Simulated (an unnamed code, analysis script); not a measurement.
## Fixed-spin-moment curve of a free-standing triangular Fe monolayer, spacing 3.024 Å

Is a free-standing triangular Fe monolayer, spacing 3.024 Å magnetic, nearly magnetic or plainly paramagnetic? E(M) and M(B) tell.

Calculated with the unnamed code; PBE, PAW set soft_1.

Report form: the programs' logs are mostly left out.

**1. Starting point**

The cell holds 1 atom: 1 Fe. Cell: a = 3.024 Å, b = 3.024 Å, c = 14.000 Å, α = 90.0°, β = 90.0°, γ = 120.0°. An idealised lattice of chosen spacing, in vacuum. Vacuum lies along c.

**2. The collinear state**

First a free collinear run, to see which state the typed moments lead to.

input.yaml

```yaml
crystal:
  lattice:
    - [3.024, 0.0, 0.0]
    - [-1.512, 2.618861, 0.0]
    - [0.0, 0.0, 14.0]
  atoms:
    - { symbol: Fe, position: [0.0, 0.0, 0.5], spin: 2.8 }
magnetization:
  spin_polarized: true
kpoints:
  mp_grid: { grid: [8, 8, 1] }
hamiltonian:
  xc: pbe
  pseudopotentials: { kind: paw, paw: { folder: soft_1 } }
scf:
  occupations: { method: fermi_dirac, width: 0.1 }
  max_iter: 120
  convergence: { dr2_threshold: 1.0e-08 }
  lower_state_search: "off"
```

On the command line:

```console
$ dft run input.yaml --threads 2 --pin off --max-ram 5120MiB --backend cpu --events-out ev --progress --plain --runs-dir out
```

Elapsed: 1.4 s, on 2 threads of Arm Neoverse V1, shared host; peak memory 0.35 GiB.

Spin moment in the atom's sphere by atom:

| atom | spin moment in the atom's sphere (μB) |
| --- | --- |
| Fe1 | 3.20 |

The run ends ferromagnetic, with a net moment of 3.16 μB a cell. With one Fe atom carrying the moment, parallel order of its images is forced by the cell, not found.

**3. Mesh refined**

Levels at the Fermi energy are partly filled, so moments and energy differences can hang on the k-mesh, and the state is solved again on a denser one.

input.yaml, the sections that differ from step 2:

```yaml
crystal:
  lattice:
    - [3.024, 0.0, 0.0]
    - [-1.512, 2.618861, 0.0]
    - [0.0, 0.0, 14.0]
  atoms:
    - { symbol: Fe, position: [0.0, 0.0, 0.5], spin: 3.2 }
kpoints:
  mp_grid: { grid: [20, 20, 1] }
basis:
  ecutwfc: 420.0
checkpoint:
  read: start
  write: ck
  compress: false
  write_wavefunctions: false
  write_every: 100000
# magnetization, hamiltonian, scf: as in step 2
```

Run time: 3.2 s. Hardware: 2 threads; peak memory 0.44 GiB.

Spin moment in the atom's sphere by atom:

| atom | spin moment in the atom's sphere (μB) |
| --- | --- |
| Fe1 | 3.28 |

The run ends ferromagnetic, with a net moment of 3.27 μB a cell, against 3.16 μB on the first mesh.

**4. The non-magnetic reference**

The state without spin is the zero of E(M).

input.yaml, the sections that differ from step 3:

```yaml
crystal:
  lattice:
    - [3.024, 0.0, 0.0]
    - [-1.512, 2.618861, 0.0]
    - [0.0, 0.0, 14.0]
  atoms:
    - { symbol: Fe, position: [0.0, 0.0, 0.5] }
scf:
  occupations: { method: fermi_dirac, width: 0.1 }
  max_iter: 120
  convergence: { dr2_threshold: 1.0e-08 }
# kpoints, hamiltonian, basis: as in step 3
# magnetization: removed
# checkpoint: removed
```

On the command line:

```console
$ dft run input.yaml --threads 1 --pin off --max-ram 2560MiB --backend cpu --events-out ev --progress --plain --runs-dir out
```

It took 3.2 s on 1 thread; peak memory 0.42 GiB.

The free collinear run lies 1564 meV below it.

**5. Without spin, levels printed**

input.yaml, as its differences from that of step 4:

```diff
@@ -18 +18,3 @@
   ecutwfc: 420.0
+output:
+  eigenvalues: true
```

Wall time 3.4 s (1 thread); peak memory 0.41 GiB.

**6. Total moment fixed at 0.444 μB**

Two Fermi levels, one a spin, hold the total moment exactly, which reaches states that a free run would leave.

input.yaml, the sections that differ from step 5:

```yaml
crystal:
  lattice:
    - [3.024, 0.0, 0.0]
    - [-1.512, 2.618861, 0.0]
    - [0.0, 0.0, 14.0]
  atoms:
    - { symbol: Fe, position: [0.0, 0.0, 0.5], spin: 0.444 }
magnetization:
  spin_polarized: true
  initial_magnetization: 0.444
  spin_locking: { lock_magnetization: hard }
scf:
  occupations: { method: fermi_dirac, width: 0.1 }
  max_iter: 120
  convergence: { dr2_threshold: 1.0e-08 }
  lower_state_search: "off"
# kpoints, hamiltonian, basis: as in step 5
# output: removed
```

Wall time 15 s (1 thread); peak memory 0.43 GiB.

The energy is -385 meV from the state without spin, and the largest site carries 0.399 μB.

**7. Total moment fixed at 0.889 μB**

input.yaml, the sections that differ from step 6:

```yaml
crystal:
  lattice:
    - [3.024, 0.0, 0.0]
    - [-1.512, 2.618861, 0.0]
    - [0.0, 0.0, 14.0]
  atoms:
    - { symbol: Fe, position: [0.0, 0.0, 0.5], spin: 0.889 }
magnetization:
  spin_polarized: true
  initial_magnetization: 0.889
  spin_locking: { lock_magnetization: hard }
# kpoints, hamiltonian, scf, basis: as in step 6
```

Run time: 52 s. Hardware: 1 thread; peak memory 0.55 GiB.

The energy is -427 meV from the state without spin, and the largest site carries 0.863 μB.

**8. Total moment fixed at 2.222 μB**

input.yaml, the sections that differ from step 7:

```yaml
crystal:
  lattice:
    - [3.024, 0.0, 0.0]
    - [-1.512, 2.618861, 0.0]
    - [0.0, 0.0, 14.0]
  atoms:
    - { symbol: Fe, position: [0.0, 0.0, 0.5], spin: 2.222 }
magnetization:
  spin_polarized: true
  initial_magnetization: 2.222
  spin_locking: { lock_magnetization: hard }
# kpoints, hamiltonian, scf, basis: as in step 7
```

Wall time 10 s (1 thread); peak memory 0.44 GiB.

The energy is -1032 meV from the state without spin, and the largest site carries 2.38 μB.

**9. Total moment fixed at 4 μB**

input.yaml, the sections that differ from step 8:

```yaml
crystal:
  lattice:
    - [3.024, 0.0, 0.0]
    - [-1.512, 2.618861, 0.0]
    - [0.0, 0.0, 14.0]
  atoms:
    - { symbol: Fe, position: [0.0, 0.0, 0.5], spin: 4.0 }
magnetization:
  spin_polarized: true
  initial_magnetization: 4.0
  spin_locking: { lock_magnetization: hard }
# kpoints, hamiltonian, scf, basis: as in step 8
```

Elapsed: 7.9 s, on 1 thread; peak memory 0.43 GiB.

The energy is -1267 meV from the state without spin, and the largest site carries 3.69 μB.

The other 5 runs of this kind were made alike; their results stand in the table below.

**10. No field, tight threshold**

A field gives a second route to the same curve. A thousand tesla shift each spin by 58 meV, and the threshold is tightened so that small induced moments are resolved.

input.yaml, the sections that differ from step 9:

```yaml
crystal:
  lattice:
    - [3.024, 0.0, 0.0]
    - [-1.512, 2.618861, 0.0]
    - [0.0, 0.0, 14.0]
  atoms:
    - { symbol: Fe, position: [0.0, 0.0, 0.5], spin: 3.28 }
magnetization:
  spin_polarized: true
scf:
  occupations: { method: fermi_dirac, width: 0.1 }
  max_iter: 120
  convergence: { dr2_threshold: 1.0e-10 }
  lower_state_search: "off"
# kpoints, hamiltonian, basis: as in step 9
```

The job ended after 7.5 s (1 thread; peak memory 0.44 GiB).

The net moment is 3.27 μB a cell.

**11. Field of 1500 T**

input.yaml, as its differences from that of step 10:

```diff
@@ -9,2 +9,3 @@
   spin_polarized: true
+  magnetic_field: 1500.0
 kpoints:
```

The job ended after 7.1 s (1 thread; peak memory 0.43 GiB).

The net moment is 3.32 μB a cell.

2 more runs differ from these in the same keys alone and are tabled below.

**12. Analysis**

Table of energy less the state without spin by total moment:

| total moment (μB/cell) | energy less the state without spin (meV/cell) |
| --- | --- |
| 0.00 | 0 |
| 0.44 | -385 |
| 0.89 | -427 |
| 1.33 | -497 |
| 1.78 | -748 |
| 2.22 | -1032 |
| 2.67 | -1335 |
| 3.11 | -1548 |
| 3.56 | -1507 |
| 4.00 | -1267 |

The field that holds a moment is half the difference of the two Fermi levels over μB.

Field that holds the moment against total moment:

| total moment (μB/cell) | field that holds the moment (T) |
| --- | --- |
| 0.44 | -1085 |
| 0.89 | -2176 |
| 1.33 | -8813 |
| 1.78 | -10487 |
| 2.22 | -11532 |
| 2.67 | -11617 |
| 3.11 | -3181 |
| 3.56 | 5703 |
| 4.00 | 12609 |

Total moment against field:

| field (T) | total moment (μB/cell) |
| --- | --- |
| 0 | 3.27 |
| 300 | 3.28 |
| 600 | 3.29 |
| 1500 | 3.32 |

The curve does not join the state without spin smoothly (the slope dE/dM at the first moment does not lead to it, since local moments or a jump lie between), so that state is only the zero of energy, and no Stoner or Landau analysis is made.

**13. Results**

```yaml
state_of_the_free_run: ferromagnetic
net_moment_of_the_free_run: 3.27 μB
energy_of_the_free_run_from_the_state_without_spin: -1564 meV a cell
lowest_of_the_fixed_moments_tried: M = 3.111 μB, -1548 meV
dm_db_between_0_and_300_t: 0.0332 μB a cell per 1000 T
```

At this level the system is magnetic: the free run keeps 3.28 μB on the largest site. No other order was typed. The free run, at 3.27 μB, lies 1564 meV under the state without spin and so below every fixed moment tried: the minimum falls between two of them. Among the fixed moments, E(M) falls 1548 meV below the state without spin and is lowest near 3.111 μB on this grid. The field acts on spins alone. The 13 fixed-moment and field runs took 2.6 min of wall time, added up. Energies are free energies at a smearing of 0.1 eV, and with partly filled levels differences shift, at times strongly, as the smearing goes to zero. The cell was taken as built, with atoms unrelaxed. In doubt: the program's search for lower states was switched off, so a lower magnetic state than those reached may exist.

[Logs and program files are shortened in this print: banners, set-up blocks, solver, clock and traceback lines can be left out without a mark of their own.]

[Logs are printed without paths, hosts, clocks, repeated set-up lines and the standing remarks that a program may print on its own settings, such as how far it seeks lower states.]

[Hosts, paths, dates, database ids (printed as entryN), source tags and the programs' standing remarks are cut or masked in the printed files.]
